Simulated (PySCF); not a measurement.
Gas-phase reaction: 2 SnF3 + 4 H = 2 SnH2F2 + F2

Method: PySCF energies plus ideal-gas RRHO corrections (1 bar). † marks an energy on the PBE0/def2-TZVP geometry and frequencies; other levels use their own. MP2 and CCSD(T) freeze the core. Open shells (unrestricted): SnF3 (multiplicity 2), H (multiplicity 2); the rest are closed-shell singlets. B3LYP is the form with VWN-RPA correlation. Sn: scalar-relativistic def2 core potential, no spin-orbit coupling. SnF3, SnH2F2: computed as isolated molecules; such fragments, hydroxides, amides, oligomers or adducts are transient or little studied in the gas. MP2 isn't extrapolated to the basis-set limit; its ΔH°(298 K) is -342.3 kJ in def2-SVP and -366.9 kJ in def2-TZVPP. CCSD(T) isn't extrapolated to the basis-set limit; its ΔH°(298 K) is -435.4 kJ in def2-SVP and -449.9 kJ in def2-TZVPP. The harmonic model lacks anharmonicity and excited electronic states, which grow with temperature; levels with a mode under 35 cm⁻¹ are left out.

```tsv
level	ΔE electronic, kJ	ΔH°(298 K), kJ	ΔS°(298 K), J/K	ΔG°(1600 K), kJ
B3LYP/def2-TZVP†	-468	-417	-305	119
CCSD(T)/def2-SVP†	-487	-435	-305	101
HF/def2-TZVP†	-208	-157	-305	379
M06-2X/def2-TZVP†	-415	-364	-305	172
MP2/def2-SVP†	-393	-342	-305	194
MP2/def2-TZVPP†	-418	-367	-305	169
PBE/def2-SVP	-451	-403	-309	140
PBE0/def2-QZVP†	-437	-386	-305	151
PBE0/def2-SVP†	-472	-421	-305	115
PBE0/def2-TZVP	-443	-392	-305	144
LDA/def2-TZVP†	-548	-497	-305	39
```
ΔH° is lowest at LDA/def2-TZVP† and highest at HF/def2-TZVP†. No reference value is set beside these.
